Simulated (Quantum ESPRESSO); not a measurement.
Quantum ESPRESSO 7.5 runs on several systems. Levels: (1) DFT, PBE, plane waves, PseudoDojo 0.5 standard norm-conserving PBE (local tails restored to the Coulomb form); (2) DFT, PBE, plane waves, SSSP 1.1.2 efficiency PBE. Common settings: task = scf, tprnfor = true, tstress = false, diagonalization = david (default), mixing_mode = plain (default), mixing_beta = 0.7 (default), mixing_ndim = 8 (default).

One run each, counts alone.

| no. | system | kind | level | k_points | ecutwfc | ecutrho | occupations | k-points computed | bands | electrons | layout | SCF iterations |
|---|---|---|---|---|---|---|---|---|---|---|---|---|
| 1 | fluorite CaF2 with a vacancy (F16Ca7), unrelaxed at the host's lattice constant, 23 atoms | compound, bulk | (1) | 2×2×2 | 84 Ry | 336 Ry | smearing | 3 | 109 | 182 | 8 ranks | 9 |
| 2 | WS2 sheet, 2x2, atoms displaced (W4S8), 12 atoms | compound, slab or sheet | (1) | 3×3×1 | 74 Ry | 296 Ry | fixed | 5 | 52 | 104 | 8 ranks | 17 |
| 3 | diamond-structure Si with 2 Ge on Si sites (Si14Ge2), unrelaxed at the host's lattice constant, 16 atoms | group-14 elements, bulk | (2) | 2×2×2 | 45 Ry | 360 Ry | smearing | 4 | 50 | 84 | 8 ranks | 11 |
| 4 | rock-salt NiO (type II order), antiferromagnetic, 4 atoms, spin-polarised from an antiferromagnetic start (nspin = 2, starting_magnetization ±0.2 on Ni) | compound, bulk, spin-polarised | (2) | 9×9×9 | 45 Ry | 360 Ry | smearing | 85 | 29 | 48 | 8 ranks | 18 |
| 5 | bcc Fe (Fe8), 8 atoms, spin-polarised from a ferromagnetic start (nspin = 2, starting_magnetization 0.3 on Fe) | metal, bulk, spin-polarised | (2) | 3×3×3 | 45 Ry | 360 Ry | smearing | 4 | 77 | 128 | 8 ranks | 15 |
| 6 | hcp Mg, atoms displaced (Mg12), 12 atoms | metal, long cell | (2) | 5×5×1 | 45 Ry | 360 Ry | smearing | 13 | 16 | 24 | 8 ranks | 23 |
| 7 | hcp Ru, atoms displaced (Ru8), 8 atoms | metal, bulk | (2) | 3×3×3 | 45 Ry | 360 Ry | smearing | 14 | 77 | 128 | 8 ranks | 18 |
| 8 | Ni(111) slab of 3 layers, 1x1, atoms displaced, unrelaxed, 3 atoms, spin-polarised from a ferromagnetic start (nspin = 2, starting_magnetization 0.1 on Ni) | metal, slab or sheet, spin-polarised | (2) | 6×6×1 | 45 Ry | 360 Ry | smearing | 20 | 32 | 54 | 8 ranks | 53 |
| 9 | Al(111) slab of 11 layers, 1x1, atoms displaced (Al11), unrelaxed, 11 atoms | metal, slab or sheet | (2) | 5×5×1 | 45 Ry | 360 Ry | smearing | 13 | 21 | 33 | 8 ranks | 76 |

Changes, each made alone in every run:
A. mixing_beta: 0.7 (default) → 0.4

**Question.** Where does each change help in SCF iterations, and where does it hurt (bar: 25 % and three or more)?

**Answer.** 
- A helps for 8, 9 and costs for no system; within the bar: 1, 2, 3, 4, 5, 6, 7.

```csv
no.,before,A (ratio)
1,9,11 (1.2)
2,17,18 (1.1)
3,11,10 (0.91)
4,18,18 (1.0)
5,15,17 (1.1)
6,23,22 (0.96)
7,18,16 (0.89)
8,53,38 (0.72)
9,76,43 (0.57)
```

Pairs with a ratio agree in their result (bars such as 1.0 meV/atom in energy, 10 meV/Å in forces (largest component)).
